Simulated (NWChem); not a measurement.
```
             SMILES    formula  geometry optimised at
-  ----------------  ---------  ---------------------
A    O[Si](Cl)(Cl)C  CH4Cl2OSi          PBE0/def2-SVP
B  O[Si@@H]1N=CN=C1  C2H4N2OSi          PBE0/def2-SVP
C      COc1ccc[se]1    C5H6OSe          PBE0/def2-SVP
D          FB(Cl)Cl      BCl2F          PBE0/def2-SVP
```

Question: Rank by dipole moment, lowest first, as NWChem gives it at Hartree-Fock/6-31G*. Flexible species stand in one conformer each, which need not be the lowest.

Answer: D (0.03 D), A (1.34 D), B (1.72 D), C (2.09 D)
